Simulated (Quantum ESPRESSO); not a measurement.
Habitual settings against a tight run: NaLiMg₆ (P1, 8 atoms in the cell)

Self-consistent single point.

```xyz
8
Lattice="5.2828 0.0000 0.0000 0.0000 3.1950 5.5888 0.0000 -3.1950 5.5888" Properties=species:S:1:pos:R:3 pbc="T T T"
Na     2.6357    -0.0195     7.4362
Li     2.6690    -0.0049     1.8695
Mg     2.6519     1.6237     4.7307
Mg     2.6139    -1.6114     4.6644
Mg    -0.0600     1.5980     6.4526
Mg     0.0671    -1.6350     6.5006
Mg    -0.0305    -0.0104     3.7501
Mg     0.0186     0.0595     9.3065
```

Method of the run: PBEsol, GBRV 1.5 ultrasoft (PBESOL) pseudopotentials (plane waves; Quantum ESPRESSO).

Base settings: ecutwfc = 40 Ry; ecutrho = 200 Ry; occupations = smearing; smearing = gauss; degauss = 0.0147 Ry; K_POINTS = automatic 4 3 3 0 0 0; conv_thr = 1e-10 Ry; mixing_beta = 0.7.

Tight run (finer mesh or higher cutoff; not a proven limit): ecutwfc: 40 Ry → 56 Ry; ecutrho: 200 Ry → 280 Ry; conv_thr: 1e-10 Ry → 7.3e-11 Ry; K_POINTS: automatic 4 3 3 0 0 0 → automatic 6 5 5 0 0 0. It gave Fermi level (on the code's own zero) 4.25 eV; pressure -0.41 GPa; largest force (vector length) 0.242 eV/Å.

Quick runs, as changes from the base:
- A: the base itself
- B: ecutwfc: 40 Ry → 20 Ry; ecutrho: 200 Ry → 100 Ry; smearing: gauss → cold; degauss: 0.0147 Ry → 0.019992 Ry; conv_thr: 1e-10 Ry → 7.3e-06 Ry; pseudopotentials: {Na: na_pbesol_v1.5.uspp.F.UPF, Li: li_pbesol_v1.4.uspp.F.UPF, Mg: mg_pbesol_v1.4.uspp.F.UPF} → {Na: na_lda_v1.5.uspp.F.UPF, Li: li_lda_v1.4.uspp.F.UPF, Mg: mg_lda_v1.4.uspp.F.UPF}; K_POINTS: automatic 4 3 3 0 0 0 → automatic 4 4 4 1 1 1 [LDA (PZ)]
- C: ecutwfc: 40 Ry → 28 Ry; ecutrho: 200 Ry → 140 Ry; K_POINTS: automatic 4 3 3 0 0 0 → automatic 4 4 4 1 1 1
- D: ecutwfc: 40 Ry → 32 Ry; ecutrho: 200 Ry → 160 Ry; K_POINTS: automatic 4 3 3 0 0 0 → automatic 2 2 2 0 0 0

Energies are extrapolated to zero smearing width, which holds to low order in the width alone (under cold and Methfessel-Paxton smearing the free energy itself is taken).

Dashes: energy of B, another energy zero; time of B, under 30 s.

† marks runs with another functional, U, potentials or spin treatment: their distance from the tight run is not a convergence error alone.

The count of work is k-points × plane waves × bands × iterations; it is no time. Core times come from one kind of shared machine and are given to one figure; runs under 30 s give none.

The starting cell comes from a database of computed structures (which also holds hypothetical and non-ambient phases and stackings), without a prior relaxation at this level. Its atoms were displaced at random from the sites of space group no. 38.

```tsv
run	energy less tight (meV/atom)	pressure less tight (GPa)	largest miss in a force vector (eV/Å)	count of work / tight	core time / tight (rough)
A	23.4	0.24	0.040	0.15	0.2
B†	–	-167.88	0.042	0.052	–
C	264.7	-14.75	0.040	0.15	0.2
D	64.3	-3.18	0.106	0.053	0.07
```

Among the runs at the tight run's level, the energy misses run from 23.4 to 264.7 meV/atom.

Left out of this page: 2 runs of the series outside the window shown, repeating another row's setting, or not comparable.
